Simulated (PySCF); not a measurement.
BHN, SMILES [B]=N (connectivity only; charge and spin as stated), charge +1, multiplicity 1. Geometry: r2SCAN-D4/def2-TZVPD. The multiplicity is an assumed one; other spin states were not compared. The isomer is the one that the SMILES or the coordinates give; other isomers of the formula were not compared.

PySCF 2.14.0 with TDA-ωB97X/def2-TZVPD puts the lowest singlet excitations at 1.27, 1.27, 7.47, 7.54, 7.54, 8.36 eV.

Problem. What are the lowest excitation roots from ADC(2)/aug-cc-pVDZ (PySCF)? (The exact figures need the calculation; the answer reports its results.)

Solution. 0.09, 0.09, 6.46, 7.89, 8.16, 8.16 eV. S1 differs by -1.18 eV (second minus first; roots are paired by order, and the bases may differ).
